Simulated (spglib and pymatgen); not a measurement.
Space group P6₃/mcm (No. 193); a = b = 9.8493 Å, c = 6.9803 Å, α = β = 90.00°, γ = 120.00°

```tsv
atom	site	symmetry	x	y	z
La	6g	m2m	0.2734	0.2734	0.2500
La	4d	3.2	0.3333	0.6667	0.0000
Ag	2b	-3.m	0.0000	0.0000	0.0000
Pb	6g	m2m	0.6229	0.6229	0.2500
```

In the conventional cell, repeated periodically, the La atom at (0.2734, 0.2734, 0.2500) of the first cell is removed; no atom relaxes.

Task: Which space group has the crystal after this change?

Result: Orthorhombic, point group mm2 (order 4, from 24), Pearson symbol oS34. (No energy is implied.) Sites in one of the equivalent settings:

Space group Amm2 (No. 38); a = 6.980 Å, b = 17.059 Å, c = 9.849 Å, α = 90.00°, β = 90.00°, γ = 90.00°

| atom | site | symmetry | x | y | z |
|---|---|---|---|---|---|
| La | 4d | m.. | 0.0000 | 0.3633 | 0.3633 |
| La | 4e | m.. | 0.5000 | 0.1367 | 0.1367 |
| La | 2b | mm2 | 0.5000 | 0.5000 | 0.2266 |
| La | 8f | 1 | 0.2500 | 0.3333 | 0.0000 |
| Ag | 4c | .m. | 0.2500 | 0.0000 | 0.0000 |
| Pb | 4d | m.. | 0.0000 | 0.1886 | 0.1886 |
| Pb | 4e | m.. | 0.5000 | 0.3114 | 0.3114 |
| Pb | 2b | mm2 | 0.5000 | 0.5000 | 0.8771 |
| Pb | 2a | mm2 | 0.0000 | 0.0000 | 0.6229 |

Coordinates from mp-1106117 of the Materials Project (computed, not measured). (spglib and pymatgen; tolerance 0.01 Å.)
